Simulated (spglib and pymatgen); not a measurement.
Simulated powder pattern, Cu Kα, λ = 1.54184 Å (kinematic, ideal powder, no thermal factors, no anomalous dispersion; the 14 strongest lines at most, above 1 %, up to 2θ = 90°):

| 2θ (°) | I/Imax (%) |
|---|---|
| 26.58 | 28 |
| 30.24 | 48 |
| 31.91 | 95 |
| 33.12 | 100 |
| 37.62 | 57 |
| 40.62 | 46 |
| 54.50 | 73 |
| 54.78 | 48 |
| 55.58 | 21 |
| 62.89 | 47 |
| 72.27 | 16 |
| 78.28 | 12 |
| 87.92 | 15 |
| 88.12 | 12 |

### Question
Pick the candidate that matches the pattern.
A. SrV6O11, P6₃/mmc (No. 194), a = b = 5.9108 Å, c = 13.4128 Å, α = β = 90.00°, γ = 120.00°
B. Sr4Bi2O, I4/mmm (No. 139), a = b = 5.0353 Å, c = 17.5880 Å, α = β = γ = 90.00°
C. SrEuO2, R-3m, hexagonal axes (No. 166), a = b = 3.6149 Å, c = 17.7712 Å, α = β = 90.00°, γ = 120.00°
D. SrV13O18, R-3, hexagonal axes (No. 148), a = b = 13.1529 Å, c = 7.4999 Å, α = β = 90.00°, γ = 120.00°

### Answer
A, SrV6O11, P6₃/mmc (No. 194), a = b = 5.9108 Å, c = 13.4128 Å, α = β = 90.00°, γ = 120.00°

Other candidates: Sr4Bi2O, DFT-relaxed, Materials Project mp-1025351; SrV13O18, DFT-relaxed, Materials Project mp-510250; SrEuO2, DFT-relaxed, Materials Project mp-755714.

The structure is the DFT-relaxed one (GGA, GGA+U or r2SCAN) of Materials Project entry mp-16924. Worked out with spglib and pymatgen to 0.01 Å.
